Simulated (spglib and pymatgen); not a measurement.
# Na(CuS)$_{4}$ structure problem

A powder of Na(CuS)4 is trigonal.

Simulated powder pattern, Ag Kα, λ = 0.560885 Å (kinematic, ideal powder, no thermal factors, no anomalous dispersion; the 18 strongest lines at most, above 1 %, up to 2θ = 30°):

| 2θ (°) | I/Imax (%) |
|---|---|
| 5.34 | 28 |
| 9.80 | 11 |
| 10.69 | 14 |
| 11.16 | 100 |
| 12.67 | 23 |
| 13.37 | 15 |
| 14.52 | 31 |
| 16.60 | 14 |
| 17.01 | 72 |
| 18.84 | 17 |
| 20.13 | 13 |
| 20.39 | 18 |
| 21.20 | 9.0 |
| 21.69 | 20 |
| 23.47 | 14 |
| 26.15 | 11 |
| 26.67 | 14 |
| 29.68 | 11 |

Assign Miller indices and find the cell.

Centring P, a = b = 3.793 Å, c = 12.047 Å, α = β = 90.00°, γ = 120.00°. Lines: 5.34° (0002), 9.80° (1 0 -1 0), 10.69° (0004), 11.16° (0 1 -1 2)+(1 0 -1 2), 12.67° (1 0 -1 3)+(0 1 -1 3), 13.37° (0005), 14.52° (1 0 -1 4)+(0 1 -1 4), 16.60° (0 1 -1 5)+(1 0 -1 5), 17.01° (1 1 -2 0), 18.84° (1 0 -1 6)+(0 1 -1 6), 20.13° (1 1 -2 4), 20.39° (2 0 -2 2)+(0 2 -2 2), 21.20° (0 1 -1 7)+(1 0 -1 7), 21.69° (1 1 -2 5), 23.47° (1 1 -2 6), 26.15° (1 0 -1 9)+(0 1 -1 9), 26.67° (1 2 -3 2)+(2 1 -3 2), 29.68° (3 0 -3 0). The structure behind the pattern has space group P-3m1 (No. 164); the lines alone need not fix it.

Coordinates from mp-29069 of the Materials Project (computed, not measured). Worked out with spglib and pymatgen to 0.01 Å.
